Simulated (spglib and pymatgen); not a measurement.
```yaml
crystal:
  lattice:
    - [5.93588, 0.00000, 0.00000]
    - [0.00000, 6.68543, 0.00000]
    - [0.00000, 0.00000, 8.50239]
  atoms:
    - { symbol: Mn, position: [0.50000, 0.00000, 0.50000] }
    - { symbol: Mn, position: [0.00000, 0.00000, 0.00000] }
    - { symbol: Mn, position: [0.00000, 0.50000, 0.00000] }
    - { symbol: Mn, position: [0.50000, 0.50000, 0.50000] }
    - { symbol: Mn, position: [0.69441, 0.25000, 0.24887] }
    - { symbol: Mn, position: [0.30559, 0.75000, 0.75113] }
    - { symbol: Mn, position: [0.80559, 0.75000, 0.74887] }
    - { symbol: Mn, position: [0.19441, 0.25000, 0.25113] }
    - { symbol: Cl, position: [0.83586, 0.75000, 0.47131] }
    - { symbol: Cl, position: [0.16414, 0.25000, 0.52869] }
    - { symbol: Cl, position: [0.66414, 0.25000, 0.97131] }
    - { symbol: Cl, position: [0.33586, 0.75000, 0.02869] }
    - { symbol: O, position: [0.68038, 0.25000, 0.47695] }
    - { symbol: O, position: [0.31962, 0.75000, 0.52305] }
    - { symbol: O, position: [0.81962, 0.75000, 0.97695] }
    - { symbol: O, position: [0.18038, 0.25000, 0.02305] }
    - { symbol: O, position: [0.94823, 0.05991, 0.22567] }
    - { symbol: O, position: [0.05177, 0.94009, 0.77433] }
    - { symbol: O, position: [0.55177, 0.94009, 0.72567] }
    - { symbol: O, position: [0.44823, 0.05991, 0.27433] }
    - { symbol: O, position: [0.44823, 0.44009, 0.27433] }
    - { symbol: O, position: [0.55177, 0.55991, 0.72567] }
    - { symbol: O, position: [0.05177, 0.55991, 0.77433] }
    - { symbol: O, position: [0.94823, 0.44009, 0.22567] }
```

Task: Give it as an XYZ file.

Result: 
```xyz
24
Lattice="5.9359 0.0000 0.0000 0.0000 6.6854 0.0000 0.0000 0.0000 8.5024" Properties=species:S:1:pos:R:3 pbc="T T T"
Mn     2.9679     0.0000     4.2512
Mn     0.0000     0.0000     0.0000
Mn     0.0000     3.3427     0.0000
Mn     2.9679     3.3427     4.2512
Mn     4.1219     1.6714     2.1160
Mn     1.8139     5.0141     6.3864
Mn     4.7819     5.0141     6.3672
Mn     1.1540     1.6714     2.1352
Cl     4.9616     5.0141     4.0073
Cl     0.9743     1.6714     4.4951
Cl     3.9423     1.6714     8.2585
Cl     1.9936     5.0141     0.2439
O      4.0387     1.6714     4.0552
O      1.8972     5.0141     4.4472
O      4.8652     5.0141     8.3064
O      1.0707     1.6714     0.1960
O      5.6286     0.4005     1.9187
O      0.3073     6.2849     6.5837
O      3.2752     6.2849     6.1699
O      2.6606     0.4005     2.3325
O      2.6606     2.9422     2.3325
O      3.2752     3.7432     6.1699
O      0.3073     3.7432     6.5837
O      5.6286     2.9422     1.9187
```

Structure: Materials Project mp-1190593, relaxed with DFT. Analysis: spglib and pymatgen, 0.01 Å.
